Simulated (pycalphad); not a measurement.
Source of the numbers: pycalphad with the COST 507 light-alloy database (1999); pressure 1 atm. The database dates from 1999; later assessments differ in places, in temperatures and in the compounds included. Amounts are mole fractions of atoms. Diffusion is slow at the low end, where real alloys seldom reach equilibrium.

Question: Give the equilibrium state of Mg-5.699Al-15.93Cu (wt.%) at 117 °C.

Answer: hcp, fraction 0.812, with 0.01 Al, <0.01 Cu wt.%; LAVES_C36, fraction 0.188, with 20.9 Al, 58.5 Cu wt.%.

Question: Give the equilibrium state of Mg-5.699Al-15.93Cu (wt.%) at 337 °C.

Answer: 
```
T = 610.00 K, P = 101325 Pa, N = 1 mol of atoms
G = -26570 J/mol, H = 5162 J/mol, S = 52.02 J/(mol K)  (SER reference)
chemical potentials (J/mol): Mg -23194, Al -39785, Cu -58859
phase             fraction      x(Mg)      x(Al)      x(Cu)
HCP_A3              0.8173     0.9956     0.0044   1.34e-05
LAVES_C15           0.1036     0.3338     0.2757     0.3904
LAVES_C36           0.0791     0.3335     0.3183     0.3482
```

Database names, with the compositions (at.%) that they take in these runs: LAVES_C15: Cu 38-41 Mg 33 Al 26-28; LAVES_C36: Cu 34-36 Mg 33 Al 30-32. HCP_A3 is hcp.
